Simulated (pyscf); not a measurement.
## Routes from H₃Sn–SnH₃ (SMILES [SnH3][SnH3]) + HCl (SMILES Cl)

Candidate steps break at most two bonds and form at most two. Each was searched with GFN2-xTB (tblite) first. Structures and frequencies: ωB97X-D3(BJ)/def2-SVP in PySCF. Energies: ωB97M-D3(BJ)/def2-TZVP, kcal/mol, from the separated reactants, singlet surface; ΔG‡ with ideal gas, 1 atm, RRHO with modes under 100 cm⁻¹ raised to 100, one conformer, R ln 2 for chiral ones without a mode under 150 cm⁻¹.

| products | type | ΔE‡ | ΔE | ΔG‡ 298 K | ΔG‡ 900 K | ν‡ (cm⁻¹) |
|---|---|---|---|---|---|---|
| Cl–SnH₂–SnH₃ + H₂ | four-centre exchange | 30.7 | -16.4 | 38.8 | 56.9 | 1181i |
| Cl–SnH₃ + SnH₄ | four-centre exchange | 39.5 | -7.4 | 46.8 | 64.3 | 1045i |

Plain bond fissions and candidates not yet searched are not listed, and one of them may be faster. Each barrier is that of the saddle found; lower ones may exist. Elements past Kr carry the def2 core potentials, without spin-orbit coupling.
